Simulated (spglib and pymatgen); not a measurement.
**InBi in F-43m**

Space group F-43m (No. 216); a = b = c = 6.7671 Å, α = β = γ = 90.00°

| atom | site | symmetry | x | y | z |
|---|---|---|---|---|---|
| In | 4a | -43m | 0.0000 | 0.0000 | 0.0000 |
| Bi | 4c | -43m | 0.2500 | 0.2500 | 0.2500 |

Q: What layers does a cut along (111) meet, and what is the surface unit cell?

A: Surface mesh 4.785 Å × 4.785 Å, angle 120.0°, area 19.83 Å². The stacking repeats (up to a lateral shift) every 3.907 Å. Layers (atoms within 0.1 Å grouped), per mesh:

```csv
layer,height (Å),atoms,gap to next (Å)
1,0.00,Bi,0.98
2,0.98,In,2.93
```

Coordinates from mp-1001833 of the Materials Project (computed, not measured). Analysis: spglib and pymatgen, 0.01 Å.
